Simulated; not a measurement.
# YGe structure problem

```
CELL_PARAMETERS angstrom
      0.00000     2.89568     2.89568
      2.89568     0.00000     2.89568
      2.89568     2.89568     0.00000
ATOMIC_POSITIONS crystal
  Ge 0.00000 0.00000 0.00000
  Y  0.50000 0.50000 0.50000
```

Compute the reciprocal basis b1, b2, b3 (a_i·b_j = 2π δ_ij).

rows in 1/Å:
```
-1.0849   1.0849   1.0849
 1.0849  -1.0849   1.0849
 1.0849   1.0849  -1.0849
```

Zone volume 5.108 Å⁻³.

Reduce the Γ-centred 10×10×10 Monkhorst–Pack mesh by symmetry and time reversal: how many points are left?

47 of 1000.

The structure was relaxed: PBEsol, not spin-polarised, no dispersion term. These elements were put into this structure type; it need not be a real phase. Worked out with spglib and pymatgen to 0.01 Å.
